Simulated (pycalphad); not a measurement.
All values are pycalphad results on the COST 507 light-alloy database (1999) (1 atm), not direct measurements. No gas phase is included, though pure Mg would boil below 1650 K. The data set is of 1999 and partly superseded. The system is extrapolated from its subsystems; higher-order compounds may be missing. Kinetics are ignored, which matters at the lower temperatures.

## Mg-7.35Mn-4.47Cr (at.%): equilibrium cooling sequence

```
T (K)            phases above           phases below
------  ---------------------  ---------------------
1195.2           bcc + liquid  bcc + CR3MN5 + liquid
923.3   bcc + CR3MN5 + liquid     bcc + CR3MN5 + hcp
```

Changes were sought between steps of 25 K, so a narrower field can be missed. At the top of the range, 1650 K, the alloy is not yet fully liquid: it holds liquid + bcc.

Database names, with the compositions (at.%) that they take in these runs: CR3MN5: Mn 62 Cr 38.
